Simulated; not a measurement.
Starting geometry of a relaxation: Al2(mu-Cl)2H4 (intended: bonds 4 Al–Cl, 4 Al–H), positions of Al1 and Cl3 exchanged.

```xyz
8

Al    -0.0036     1.5479     0.0013
Al    -1.5568    -0.0025     0.0016
Cl     1.5583     0.0022    -0.0027
H      2.2644     0.0115     1.3664
H      2.2487    -0.0036    -1.3792
Cl     0.0031    -1.5460     0.0145
H     -2.2617    -0.0003     1.3707
H     -2.2525    -0.0091    -1.3725
```
Charge 0, spin multiplicity 1.

Q: Does this structure survive relaxation with PBE0/def2-TZVP, restricted as run, and what comes out?

A: After 47 energy evaluations the energy has fallen by 258.6 kcal/mol and it ends as a complex of Al2Cl2H2 + H2 (closest contact Al2···H5 2.2 Å); an H2 unit (H5–H8 0.76 Å) sits side-on at Al2. Against the start: No longer counted as bonds: Al2–H8 (1.54 → 2.26 Å), Cl3–H4 (1.54 → 3.19 Å), Cl3–H5 (1.54 → 3.26 Å), Cl3–Cl6 (2.19 → 3.71 Å). Newly counted as bonds: Al1–H4 (3.06 → 1.58 Å), Al1–Cl6 (3.09 → 2.50 Å), H5–H8 (4.50 → 0.76 Å). The end point (C1): minimum of the loosely bound pieces.

Final geometry:
```xyz
8

Al     1.2642     0.3305     0.9243
Al    -1.1426     0.2555     0.3568
Cl     2.5584     0.4388    -0.7536
H      1.8958     0.2965     2.3677
H     -0.5348     0.2808    -1.7771
Cl    -0.0961    -1.7514     0.6456
H     -2.7031     0.1280     0.1231
H     -1.2419     0.0214    -1.8867
```

Another start of this set ends 34.6 kcal/mol lower at this level (the intended structure, bonds 4 Al–Cl, 4 Al–H; D2h). Distances between the pieces and their soft modes are only loosely converged. Bonds are judged by distance (1.2 times the sum of covalent radii, 1.32 for bridging hydrogen, 1.5 where pieces are held stiffly; atoms across a flat four-ring of two O, N, S or halogen bridges, and doubly bridged s-block atoms, are not joined).
